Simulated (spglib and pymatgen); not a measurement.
Space group Pnma (No. 62); a = 8.614 Å, b = 7.465 Å, c = 8.306 Å, α = β = γ = 90.00°

| atom | site | symmetry | x | y | z |
|---|---|---|---|---|---|
| Cs | 4c | .m. | 0.1311 | 0.2500 | 0.3468 |
| Os | 4c | .m. | 0.1199 | 0.2500 | 0.8436 |
| N | 4c | .m. | 0.2141 | 0.7500 | 0.4551 |
| O | 4c | .m. | 0.0382 | 0.7500 | 0.0217 |
| O | 8d | 1 | 0.1210 | 0.0556 | 0.7221 |

All O atoms are moved by 0.15 Å along [001], the rest is kept.

Which space group has the crystal after this change?

Orthorhombic, point group mm2 (order 4, from 8), Pearson symbol oP24. Geometry alone; nothing is said of energy. Sites in one of the equivalent settings:

Space group Pmn2₁ (No. 31); a = 7.465 Å, b = 8.614 Å, c = 8.306 Å, α = 90.00°, β = 90.00°, γ = 90.00°

```json
[
 {"atom": "Cs", "site": "2a", "symmetry": "m..", "x": "0.0000", "y": "0.1189", "z": "0.1531"},
 {"atom": "Cs", "site": "2a", "symmetry": "m..", "x": "0.0000", "y": "0.6189", "z": "0.3468"},
 {"atom": "Os", "site": "2a", "symmetry": "m..", "x": "0.0000", "y": "0.1301", "z": "0.6564"},
 {"atom": "Os", "site": "2a", "symmetry": "m..", "x": "0.5000", "y": "0.3699", "z": "0.3436"},
 {"atom": "N", "site": "2a", "symmetry": "m..", "x": "0.5000", "y": "0.0359", "z": "0.0449"},
 {"atom": "N", "site": "2a", "symmetry": "m..", "x": "0.0000", "y": "0.4641", "z": "0.9551"},
 {"atom": "O", "site": "2a", "symmetry": "m..", "x": "0.0000", "y": "0.2882", "z": "0.5398"},
 {"atom": "O", "site": "2a", "symmetry": "m..", "x": "0.5000", "y": "0.2118", "z": "0.4964"},
 {"atom": "O", "site": "4b", "symmetry": "1", "x": "0.1944", "y": "0.1290", "z": "0.7960"},
 {"atom": "O", "site": "4b", "symmetry": "1", "x": "0.3056", "y": "0.3710", "z": "0.2401"}
]
```

Coordinates from mp-561383 of the Materials Project (computed, not measured). Worked out with spglib and pymatgen to 0.01 Å.
